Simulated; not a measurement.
Input (RI-MP2/def2-TZVPP):
A basis named .json is the Basis Set Exchange file of that set.

Input for the program:
```yaml
crystal:
  periodic: [false, false, false]
  atoms:
    - {symbol: Re, position_ang: [-0.03436136, 0.00771160, -0.01817723]}
    - {symbol: O, position_ang: [-1.25378778, -1.18403839, -0.00053777]}
    - {symbol: O, position_ang: [-0.23220673, 1.51753490, -0.78555640]}
    - {symbol: F, position_ang: [1.60722872, -0.36070468, 0.85022731]}
basis:
  gaussian:
    orbitals: def2-TZVPP
    fitting: {mean_field: def2-universal-jkfit, correlation: def2-TZVPP-RIFIT.json}
magnetization: {spin_polarized: true, initial_magnetization: 2}
correlation: {method: mp2, electrons: outside_noble_gas}
```

Output:

```
Functional definition: HF
integrals: 0.09 GiB planned
458 factors; integrals over basis functions are off by at most 1.6e0 eV
412 factors; integrals over basis functions are off by at most 1.7e0 eV
mean field: 0.38 GiB planned
mean field evaluation 1: about -8882.6435 eV, gradient 5.5e1 eV
mean field evaluation 2: about -8869.7591 eV, gradient 8.6e1 eV
mean field evaluation 4: about -8893.6606 eV, gradient 3.4e0 eV
mean field evaluation 8: about -8893.7631 eV, gradient 3.8e-1 eV
mean field evaluation 16: about -8893.7870 eV, gradient 2.3e-2 eV
mean field evaluation 32: about -8893.8788 eV, gradient 8.1e-2 eV
mean field evaluation 64: about -8893.6713 eV, gradient 2.5e0 eV
mean field evaluation 96: about -8890.2659 eV, gradient 3.9e0 eV
mean field evaluation 128: about -8893.7870 eV, gradient 1.9e-4 eV
mean field -8893.87897175 eV, -326.8440237242 hartree, gradient 2.6e-6 eV, S^2 2.397574; 7 other end points of the search recorded, 0 dependent functions left out
7 core orbitals not correlated
reference -8893.87897175 eV, -326.8440237242 hartree; 14, 12 occupied and 128, 130 virtual orbitals, 412 factors
second order -26.34124562 eV of doubles, -0.00000000 eV of singles
Total energy: -8920.22021737 eV, -327.8120466459 hartree
```

This is an excited triplet: at this geometry the singlet lies 0.31 eV lower at wB97M-V/def2-TZVPD.

The determinant is spin-contaminated: <S^2> is 2.40 against 2.00 for a pure state.
